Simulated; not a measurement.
MnSi: a form to analyse

Space group Fm-3m (No. 225); a = 4.9330 Å, b = 4.9330 Å, c = 4.9330 Å, α = 90.00°, β = 90.00°, γ = 90.00°

| atom | site | symmetry | x | y | z |
|---|---|---|---|---|---|
| Si | 4a | m-3m | 0.0000 | 0.0000 | 0.0000 |
| Mn | 4b | m-3m | 0.5000 | 0.5000 | 0.5000 |

List the spots of the zero-order Laue zone for the beam along [110].

one of each Friedel pair, out to 0.99 1/Å (kinematic intensities, thin crystal, no double diffraction; above 0.5 % of the strongest):

```tsv
hkl	g (1/Å)	d (Å)	I (%)
1 -1 1	0.351	2.848	2.8
1 -1 -1	0.351	2.848	2.8
002	0.405	2.467	100
2 -2 0	0.573	1.744	47
1 -1 3	0.672	1.487	2.0
1 -1 -3	0.672	1.487	2.0
2 -2 2	0.702	1.424	29
2 -2 -2	0.702	1.424	29
004	0.811	1.233	21
3 -3 1	0.884	1.132	1.3
3 -3 -1	0.884	1.132	1.3
2 -2 4	0.993	1.007	12
2 -2 -4	0.993	1.007	12
```

The structure was relaxed: r2SCAN, magnetic, in a state not proven the lowest, no dispersion term. These elements were put into this structure type; it need not be a real phase. Worked out with spglib and pymatgen to 0.01 Å.
